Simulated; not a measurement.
DFT, PBE, plane waves, the program's default PAW files: Al(111) slab of 6 layers, 2x2, atoms displaced (Al24), unrelaxed, 24 atoms. Basis and mesh were picked for this test and aren't claimed converged.

```yaml
cell: 5.73, 5.73, 21.69 Å; 90, 90, 60°
distance_to_the_nearest_atom: 2.74 to 2.85 Å
task: single point
k mesh: 6×6×1
hamiltonian.xc: pbe
kind_of_files: paw
scf.occupations.method: gaussian
scf.occupations.width: 0.2 eV
scf.initial_density.chi_scale: 0.1
output.forces: true
binding of workers (--pin): off
k-point pools (--kpoint-pools): 1
memory maximum (--max-ram): 8GiB
accuracy: medium (default)
basis.precision: auto (default)
basis.xc_grid: 2 (default)
scf.eigensolver.kind: auto (default)
scf.convergence.dr2_threshold: 1e-07 (default)
scf.lower_state_search: light (default)
k-points after symmetry: 20
bands_at_the_start: 60
electrons: 72
plane waves at Γ: 12073
cutoff (eV): 420
FFT grid: 40×40×150
symmetry_operations: 1
```

Settings of this run: scf.mixing.algorithm = auto, scf.mixing.preconditioner = none, scf.algorithm = auto; 4 threads.

```
iteration  dr2 (eV)     Hψ
---------  --------  -----
1            3.01e1   7078
2            4.37e3  13511
3            2.67e1   8262
4            9.96e0   2486
5            8.80e0   1900
6            1.15e0   1379
7           2.35e-1   1115
8           7.64e-2   1354
9           9.94e-3   1282
10          1.31e-3   1439
11          2.13e-3   1845
12          4.13e-4   1298
13          4.25e-5   1198
14          6.05e-5   1655
15          9.38e-5    945
16          4.35e-5    946
17          3.03e-6    947
18          9.87e-7   1275
19          2.28e-7    998
20          4.83e-8   3465
```

It converged after 20 SCF iterations (all cycles of the run, searches included).

Question: Which change of one setting makes this cycle converge in far fewer steps?

Answer: This is not unique; one that fits is scf.mixing.preconditioner = auto (default) (8 SCF iterations (all cycles of the run, searches included)) or scf.mixing.preconditioner = ldos (8 SCF iterations (all cycles of the run, searches included)), all else kept. The other changes of this size gave: scf.mixing.preconditioner = local_kerker (12); scf.mixing.preconditioner = kerker (13); scf.mixing.preconditioner = kerker_dos (14); scf.mixing.algorithm = broyden (18). The first change moves the result by: energy under 0.001 meV/atom, forces (largest component) 0.046 meV/Å. Counts are of single runs.

Keys are those of the program.
